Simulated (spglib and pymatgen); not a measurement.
```cif
data_Cu2Ge2Nd6S14
_chemical_formula_sum 'Nd6 Cu2 Ge2 S14'
_space_group_name_H-M_alt 'P63'
_space_group_IT_number 173
_space_group_name_Hall 'P 6c'
_cell_length_a 10.20283
_cell_length_b 10.20283
_cell_length_c 5.86961
_cell_angle_alpha 90.000
_cell_angle_beta 90.000
_cell_angle_gamma 120.000
loop_
_atom_site_label
_atom_site_type_symbol
_atom_site_symmetry_multiplicity
_atom_site_Wyckoff_symbol
_atom_site_fract_x
_atom_site_fract_y
_atom_site_fract_z
_atom_site_occupancy
Nd1 Nd 6 c 0.35629 0.22851 0.25034 1
Cu1 Cu 2 a 0.00000 0.00000 0.21878 1
Ge1 Ge 2 b 0.33333 0.66667 0.33229 1
S1 S 6 c 0.09108 0.25270 0.23142 1
S2 S 6 c 0.10380 0.58323 0.48710 1
S3 S 2 b 0.66667 0.33333 0.45704 1
```

Which lines does a powder of this crystal give with Cu Kα radiation (λ = 1.54184 Å)?

Simulated powder pattern, Cu Kα, λ = 1.54184 Å (kinematic, ideal powder, no thermal factors, no anomalous dispersion; the 30 strongest lines at most, above 1 %, up to 2θ = 90°):

```tsv
2θ (°)	I/Imax (%)	hkl
10.01	12	(1 0 -1 0)
18.14	15	(1 0 -1 1)
20.10	17	(2 0 -2 0)
23.10	29	(1 1 -2 1)
25.23	100	(2 0 -2 1)
26.69	25	(1 2 -3 0)+(2 1 -3 0)
30.46	28	(0002)
32.14	20	(1 0 -1 2)
34.06	17	(3 0 -3 1)
35.18	47	(2 2 -4 0)
36.67	38	(1 3 -4 0)+(3 1 -4 0)
36.76	18	(2 0 -2 2)
39.86	32	(3 1 -4 1)+(1 3 -4 1)
40.94	39	(1 2 -3 2)+(2 1 -3 2)
43.79	9.1	(4 0 -4 1)
47.21	24	(2 2 -4 2)
47.45	9.0	(2 3 -5 1)+(3 2 -5 1)
48.39	23	(1 3 -4 2)+(3 1 -4 2)
49.78	20	(1 4 -5 1)+(4 1 -5 1)
51.05	14	(2 0 -2 3)
54.21	7.6	(5 0 -5 1)
56.33	11	(3 3 -6 1)
58.13	8.2	(5 1 -6 0)+(1 5 -6 0)
60.56	12	(3 1 -4 3)+(1 3 -4 3)
67.04	16	(5 1 -6 2)+(1 5 -6 2)
68.30	7.4	(1 4 -5 3)+(4 1 -5 3)
71.89	8.9	(1 6 -7 1)+(6 1 -7 1)
74.44	7.6	(2 5 -7 2)+(5 2 -7 2)
75.52	10	(1 3 -4 4)+(3 1 -4 4)
77.32	7.6	(5 3 -8 1)+(7 0 -7 1)
```

Coordinates from mp-554150 of the Materials Project (computed, not measured). Analysis: spglib and pymatgen, 0.01 Å.
